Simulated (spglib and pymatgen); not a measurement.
Ca$_{2}$AlP$_{3}$Pt$_{7}$: a form to analyse

```
CELL_PARAMETERS angstrom
     -2.00450     2.00450    13.50713
      2.00450    -2.00450    13.50713
      2.00450     2.00450   -13.50713
ATOMIC_POSITIONS crystal
  Ca 0.66609 0.66609 0.00000
  Ca 0.33391 0.33391 0.00000
  Al 0.50000 0.50000 0.00000
  P  0.87819 0.87819 0.00000
  P  0.12181 0.12181 0.00000
  P  0.25000 0.75000 0.50000
  Pt 0.42894 0.92894 0.50000
  Pt 0.07106 0.57106 0.50000
  Pt 0.92699 0.42699 0.50000
  Pt 0.57301 0.07301 0.50000
  Pt 0.79369 0.79369 0.00000
  Pt 0.20631 0.20631 0.00000
  Pt 0.00000 0.00000 0.00000
```

Problem. Find the space group, the conventional cell and the occupied Wyckoff positions.

Solution. Tetragonal, point group -42m, Pearson symbol tI26; the primitive cell holds 13 atoms. Sites, in one of the equivalent choices of origin:

Space group I-4m2 (No. 119); a = b = 4.0090 Å, c = 27.0143 Å, α = β = γ = 90.00°

```json
[
 {"atom": "Ca", "site": "4e", "symmetry": "2mm.", "x": "0.0000", "y": "0.0000", "z": "0.3339"},
 {"atom": "Al", "site": "2b", "symmetry": "-4m2", "x": "0.0000", "y": "0.0000", "z": "0.5000"},
 {"atom": "P", "site": "4e", "symmetry": "2mm.", "x": "0.0000", "y": "0.0000", "z": "0.1218"},
 {"atom": "P", "site": "2d", "symmetry": "-4m2", "x": "0.5000", "y": "0.0000", "z": "0.2500"},
 {"atom": "Pt", "site": "4f", "symmetry": "2mm.", "x": "0.5000", "y": "0.0000", "z": "0.0711"},
 {"atom": "Pt", "site": "4f", "symmetry": "2mm.", "x": "0.0000", "y": "0.5000", "z": "0.0730"},
 {"atom": "Pt", "site": "4e", "symmetry": "2mm.", "x": "0.0000", "y": "0.0000", "z": "0.2063"},
 {"atom": "Pt", "site": "2a", "symmetry": "-4m2", "x": "0.0000", "y": "0.0000", "z": "0.0000"}
]
```

The structure is the DFT-relaxed one (GGA, GGA+U or r2SCAN) of Materials Project entry mp-1227376. Analysis: spglib and pymatgen, 0.01 Å.
